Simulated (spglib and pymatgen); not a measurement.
TiAlNi6: a form to analyse

Space group P4/mmm (No. 123); a = 3.561 Å, b = 3.561 Å, c = 7.023 Å, α = 90.00°, β = 90.00°, γ = 90.00°

```
atom  site  symmetry       x       y       z
----  ----  --------  ------  ------  ------
Ti      1b     4/mmm  0.0000  0.0000  0.5000
Al      1a     4/mmm  0.0000  0.0000  0.0000
Ni      1c     4/mmm  0.5000  0.5000  0.0000
Ni      1d     4/mmm  0.5000  0.5000  0.5000
Ni      4i      2mm.  0.0000  0.5000  0.2469
```

### Question
Which reflections appear in the electron diffraction pattern down [010]?

### Answer
one of each Friedel pair, out to 0.80 1/Å (kinematic intensities, thin crystal, no double diffraction; above 0.5 % of the strongest):

```csv
hkl,g (1/Å),d (Å),I (%)
001,0.142,7.023,0.9
101,0.315,3.176,0.6
1 0 -1,0.315,3.176,0.6
003,0.427,2.341,1.0
200,0.562,1.781,100
004,0.570,1.756,97
204,0.800,1.250,48
2 0 -4,0.800,1.250,48
```

The structure is the DFT-relaxed one (GGA, GGA+U or r2SCAN) of Materials Project entry mp-1217044. (spglib and pymatgen; tolerance 0.01 Å.)
